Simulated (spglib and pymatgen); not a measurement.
**Cs3MnH5 in I4/mcm**

Space group I4/mcm (No. 140); a = b = 8.3399 Å, c = 12.5638 Å, α = β = γ = 90.00°

```
atom  site  symmetry       x       y       z
----  ----  --------  ------  ------  ------
Cs      4a       422  0.0000  0.0000  0.2500
Cs      8h      m.2m  0.3185  0.1815  0.0000
Mn      4b      -42m  0.0000  0.5000  0.2500
H      16l       ..m  0.1201  0.3799  0.1653
H       4c     4/m..  0.0000  0.0000  0.0000
```

**Question.** Describe the stacking of atomic layers parallel to (100) and the surface mesh of an ideal cut.

**Answer.** Surface mesh 8.340 Å × 12.564 Å, angle 90.0°, area 104.78 Å². The stacking repeats (up to a lateral shift) every 4.170 Å. Layers (atoms within 0.1 Å grouped), per mesh:

```tsv
layer	height (Å)	atoms	gap to next (Å)
1	0.00	Cs2	0.51
2	0.51	H4	1.00
3	1.51	Cs2 H2 Mn2	1.00
4	2.51	H4	0.51
5	3.03	Cs2	1.14
```

Coordinates from mp-643706 of the Materials Project (computed, not measured). By spglib and pymatgen, symprec 0.01 Å.
